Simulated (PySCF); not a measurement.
Gas-phase reaction: SiCl2F2 + SiCl4 → 2 SiCl3F

Computed with PySCF and rigid-rotor harmonic-oscillator thermochemistry at 1 bar. † marks an energy on the PBE0/def2-TZVP geometry and frequencies; other levels use their own. CCSD(T) freezes the core. All species are closed-shell singlets. CCSD(T) isn't extrapolated to the basis-set limit; its ΔH°(298 K) is 1.6 kJ in def2-SVP and 2.0 kJ in def2-TZVPP. The harmonic model lacks anharmonicity and excited electronic states, which grow with temperature; levels with a mode under 35 cm⁻¹ are left out.

```csv
level,"ΔE electronic, kJ","ΔH°(298 K), kJ","ΔS°(298 K), J/K","ΔG°(1000 K), kJ"
BLYP/def2-TZVP†,0,0,8,-8
CCSD(T)/def2-SVP†,2,2,8,-7
CCSD(T)/def2-TZVPP†,2,2,8,-6
HF/def2-TZVP†,1,1,8,-7
M06-2X/def2-TZVP†,2,2,8,-6
PBE/def2-SVP,-1,-1,8,-9
LDA/def2-TZVP†,1,1,8,-7
```
ΔH° is lowest at PBE/def2-SVP and highest at M06-2X/def2-TZVP†. No reference value is set beside these.
